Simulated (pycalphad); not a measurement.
All values are pycalphad results on the COST 507 light-alloy database (1999) (1 atm), not direct measurements. No gas phase is included, though pure Zn would boil below 1177 °C. These are 1990s assessments: newer ones move some temperatures and phases. Diffusion is slow at the low end, where real alloys seldom reach equilibrium.

How does the equilibrium phase assembly of Cu-29.08Zn (wt.%) change on cooling from 1177 °C to 77 °C?


```json
[
 {"T (°C)": "954.2", "phases above": "liquid", "phases below": "fcc + liquid"},
 {"T (°C)": "924.2", "phases above": "fcc + liquid", "phases below": "fcc"}
]
```
Changes were sought between steps of 25 K, so a narrower field can be missed.
